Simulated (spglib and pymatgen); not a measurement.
An unreduced description of a crystal follows.

```
BiSb3F20
1.0
    1.97231    -6.42745    -6.70999
    2.12345     1.97340    -7.98941
    7.24088     9.99361    -8.47611
Bi F Sb
1 20 3
Direct
  0.64253   0.73305   0.51764
  0.39633   0.47765   0.64164
  0.43703   0.38225   0.16914
  0.26603   0.75865   0.18644
  0.09193   0.52925   0.40494
  0.00643   0.24865   0.63744
  0.84823   0.58865   0.67384
  0.81943   0.59385   0.18304
  0.89613   0.97365   0.39364
  0.52343   0.72785   0.39784
  0.72263   0.33625   0.40694
  0.89583   0.98825   0.86614
  0.26883   0.21345   0.36144
  0.47583   0.80345   0.86504
  0.55363   0.17745   0.07824
  0.18063   0.89345   0.62834
  0.04403   0.19305   0.17024
  0.27403   0.25545   0.85224
  0.65583   0.43385   0.84884
  0.16583   0.41985   0.95704
  0.62233   0.07845   0.63034
  0.06203   0.89405   0.51764
  0.35603   0.82205   0.75814
  0.35903   0.78405   0.27714
```

**Question.** Find the space group, the conventional cell and the occupied Wyckoff positions.

**Answer.** Monoclinic, point group 2, Pearson symbol mS48; the primitive cell holds 24 atoms. Sites, in one of the equivalent choices of origin:

Space group C2 (No. 5); a = 9.4987 Å, b = 14.0964 Å, c = 5.0436 Å, α = γ = 90.00°, β = 98.31°

```
atom  site  symmetry       x       y       z
----  ----  --------  ------  ------  ------
Sb      2a         2  0.0000  0.2052  0.0000
Sb      4c         1  0.2420  0.5007  0.2405
Bi      2a         2  0.0000  0.7857  0.0000
F       4c         1  0.1315  0.4031  0.3474
F       4c         1  0.1363  0.6041  0.3312
F       4c         1  0.3475  0.0003  0.1127
F       4c         1  0.3665  0.2017  0.1562
F       4c         1  0.3739  0.7894  0.1240
F       4c         1  0.3783  0.4081  0.1198
F       4c         1  0.3817  0.5948  0.1107
F       4c         1  0.1333  0.0029  0.4394
F       4c         1  0.1191  0.8096  0.3485
F       4c         1  0.1073  0.1899  0.3346
```

Coordinates from mp-1227565 of the Materials Project (computed, not measured). Worked out with spglib and pymatgen to 0.01 Å.
